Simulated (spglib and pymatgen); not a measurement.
## SmGa$_{2}$Co in Cmmm

Space group Cmmm (No. 65); a = 4.104 Å, b = 17.530 Å, c = 4.090 Å, α = β = γ = 90.00°

| atom | site | symmetry | x | y | z |
|---|---|---|---|---|---|
| Sm | 4i | m2m | 0.0000 | 0.1426 | 0.0000 |
| Ga | 2d | mmm | 0.5000 | 0.5000 | 0.5000 |
| Ga | 2b | mmm | 0.0000 | 0.5000 | 0.0000 |
| Ga | 4j | m2m | 0.5000 | 0.2077 | 0.5000 |
| Co | 4j | m2m | 0.5000 | 0.0725 | 0.5000 |

The cell is strained by +2 % along [110]; perpendicular directions and fractional coordinates are kept.

Q: Give the symmetry of the changed crystal and its independent sites.

A: Monoclinic, point group 2/m (order 4, from 8), Pearson symbol mP8. Sites in one of the equivalent settings:

Space group P2/m (No. 10); a = 4.1084 Å, b = 4.0898 Å, c = 9.1469 Å, α = 90.00°, β = 102.47°, γ = 90.00°

```
atom  site  symmetry       x       y       z
----  ----  --------  ------  ------  ------
Sm      2m         m  0.1426  0.0000  0.2852
Ga      1b       2/m  0.0000  0.5000  0.0000
Ga      1d       2/m  0.5000  0.0000  0.0000
Ga      2n         m  0.2923  0.5000  0.5846
Co      2n         m  0.5725  0.5000  0.1450
```

Coordinates from mp-980004 of the Materials Project (computed, not measured). By spglib and pymatgen, symprec 0.01 Å.
